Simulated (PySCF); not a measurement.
Gas-phase reaction: 2 SiF₂(OH)₂ ⇌ SiHF₃ + SiH₃F + 2 O₂

Method: PySCF energies (xtb for GFN2) plus ideal-gas RRHO corrections (1 bar). † marks an energy on the PBE0/def2-TZVP geometry and frequencies; other levels use their own. Open shells (unrestricted): O₂ (multiplicity 3); the rest are closed-shell singlets. GFN2 has no spin-polarisation term. B3LYP is the form with VWN-RPA correlation. No R ln 2 is added for the mirror-image form of SiF₂(OH)₂. SiF₂(OH)₂: computed as isolated molecules; such fragments, hydroxides, amides, oligomers or adducts are transient or little studied in the gas. The harmonic model lacks anharmonicity and excited electronic states, which grow with temperature; levels with a mode under 35 cm⁻¹ are left out. Internal rotation in SiF₂(OH)₂ is treated as a harmonic vibration of one conformer, which makes the entropy rough.

ΔH° and ΔS° at 298 K: B3LYP/def2-TZVP† 1277 kJ, 276 J/K; GFN2-xTB 1641 kJ, 269 J/K; HF/def2-TZVP† 1229 kJ, 276 J/K.

Question: With the heat capacities included, give log10 K (1 bar) at 500, 800, 1000, 1200, 1400 K from B3LYP/def2-TZVP†, GFN2-xTB, HF/def2-TZVP†.

Answer: 
| T (K) | B3LYP/def2-TZVP† | GFN2-xTB | HF/def2-TZVP† |
|---|---|---|---|
| 500 | -119.1 | -157.5 | -114.1 |
| 800 | -69.4 | -93.5 | -66.3 |
| 1000 | -53.0 | -72.2 | -50.4 |
| 1200 | -42.0 | -58.0 | -39.9 |
| 1400 | -34.2 | -47.9 | -32.4 |
